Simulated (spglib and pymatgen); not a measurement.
Space group P2₁/c (No. 14); a = 10.952 Å, b = 9.588 Å, c = 11.588 Å, α = γ = 90.00°, β = 119.01°

| atom | site | symmetry | x | y | z |
|---|---|---|---|---|---|
| Cs | 4e | 1 | 0.2665 | 0.1080 | 0.4686 |
| Cs | 4e | 1 | 0.7445 | 0.0906 | 0.1989 |
| Te | 4e | 1 | 0.0018 | 0.7817 | 0.3926 |
| Te | 4e | 1 | 0.3065 | 0.0035 | 0.1513 |
| Te | 4e | 1 | 0.5281 | 0.2775 | 0.3333 |
| As | 4e | 1 | 0.0452 | 0.8989 | 0.0723 |

Problem. List all atoms of the conventional cell.

Solution. 24 atoms, in fractional coordinates:

| atom | x | y | z |
|---|---|---|---|
| Cs | 0.2665 | 0.1080 | 0.4686 |
| Cs | 0.2665 | 0.3920 | 0.9686 |
| Cs | 0.7335 | 0.6080 | 0.0314 |
| Cs | 0.7335 | 0.8920 | 0.5314 |
| Cs | 0.2555 | 0.5906 | 0.3011 |
| Cs | 0.2555 | 0.9094 | 0.8011 |
| Cs | 0.7445 | 0.0906 | 0.1989 |
| Cs | 0.7445 | 0.4094 | 0.6989 |
| Te | 0.0018 | 0.7183 | 0.8926 |
| Te | 0.0018 | 0.7817 | 0.3926 |
| Te | 0.9982 | 0.2183 | 0.6074 |
| Te | 0.9982 | 0.2817 | 0.1074 |
| Te | 0.3065 | 0.0035 | 0.1513 |
| Te | 0.3065 | 0.4965 | 0.6513 |
| Te | 0.6935 | 0.5035 | 0.3487 |
| Te | 0.6935 | 0.9965 | 0.8487 |
| Te | 0.4719 | 0.7225 | 0.6667 |
| Te | 0.4719 | 0.7775 | 0.1667 |
| Te | 0.5281 | 0.2225 | 0.8333 |
| Te | 0.5281 | 0.2775 | 0.3333 |
| As | 0.0452 | 0.6011 | 0.5723 |
| As | 0.0452 | 0.8989 | 0.0723 |
| As | 0.9548 | 0.1011 | 0.9277 |
| As | 0.9548 | 0.3989 | 0.4277 |

The structure is the DFT-relaxed one (GGA, GGA+U or r2SCAN) of Materials Project entry mp-574138. By spglib and pymatgen, symprec 0.01 Å.
